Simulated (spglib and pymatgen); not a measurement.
Space group Ima2 (No. 46); a = 7.452 Å, b = 11.003 Å, c = 6.448 Å, α = 90.00°, β = 90.00°, γ = 90.00°

```json
[
 {"atom": "Ti", "site": "4b", "symmetry": "m..", "x": "0.2500", "y": "0.6946", "z": "0.2979"},
 {"atom": "Ti", "site": "4b", "symmetry": "m..", "x": "0.2500", "y": "0.2645", "z": "0.2482"},
 {"atom": "Ti", "site": "4b", "symmetry": "m..", "x": "0.7500", "y": "0.0003", "z": "0.4217"},
 {"atom": "Ge", "site": "8c", "symmetry": "1", "x": "0.5045", "y": "0.1683", "z": "0.4992"},
 {"atom": "Ge", "site": "4b", "symmetry": "m..", "x": "0.2500", "y": "0.4523", "z": "0.4957"},
 {"atom": "Ir", "site": "8c", "symmetry": "1", "x": "0.5486", "y": "0.1213", "z": "0.1297"},
 {"atom": "Ir", "site": "4a", "symmetry": "..2", "x": "0.0000", "y": "0.0000", "z": "0.7499"}
]
```

Problem. Decompose the zone-centre vibrations into irreducible representations and say which are IR or Raman active.

Solution. Point group mm2, 18 atoms in the primitive cell, 54 modes. Γ = 15A1 + 11A2 + 12B1 + 16B2. Acoustic: A1 + B1 + B2. IR active: 14A1 + 11B1 + 15B2. Raman active: 14A1 + 11A2 + 11B1 + 15B2. Silent: none. (Labels as in phonopy's character tables, standard setting.)

Coordinates from mp-1105606 of the Materials Project (computed, not measured). Analysis: spglib and pymatgen, 0.01 Å.
